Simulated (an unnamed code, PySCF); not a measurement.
Al4Li, SMILES [Li-]123[Al]4[Al]3[Al]1[Al]24 (connectivity only; charge and spin as stated), charge -1, multiplicity 1. Atoms are numbered in the order given.

```xyz
5

Al     1.2665    -1.2665    -0.1443
Al     1.2665     1.2665    -0.1443
Al    -1.2665     1.2665    -0.1443
Al    -1.2665    -1.2665    -0.1443
Li     0.0000     0.0000     2.1072
```
Charge -1, spin multiplicity 1.

Geometry: ωB97X-D3(BJ)/def2-SVPD.

Two levels are set side by side: PBE-D3(BJ)/def2-SVPD (unnamed code) and ωB97X-D3(BJ)/def2-SVPD (PySCF). Each level has its own optimised geometry; the coordinates shown are those of the second. Differences are taken from unrounded values.

| quantity | ωB97X-D3(BJ) | PBE-D3(BJ) | PBE-D3(BJ) minus ωB97X-D3(BJ) |
|---|---|---|---|
| mean bond length (Å) | 2.705 | 2.742 | 0.037 |
| bond Al1–Al2 (Å) | 2.533 | 2.605 | 0.072 |
| bond Al1–Al4 (Å) | 2.533 | 2.605 | 0.072 |
| bond Al1–Li5 (Å) | 2.877 | 2.879 | 0.002 |
| bond Al2–Al3 (Å) | 2.533 | 2.605 | 0.072 |
| bond Al2–Li5 (Å) | 2.877 | 2.879 | 0.002 |
| bond Al3–Al4 (Å) | 2.533 | 2.605 | 0.072 |
| bond Al3–Li5 (Å) | 2.877 | 2.879 | 0.002 |
| bond Al4–Li5 (Å) | 2.877 | 2.879 | 0.002 |

Exact exchange shortens and stiffens bonds; PBE has none. Differences between two approximate levels are no errors against the true value.
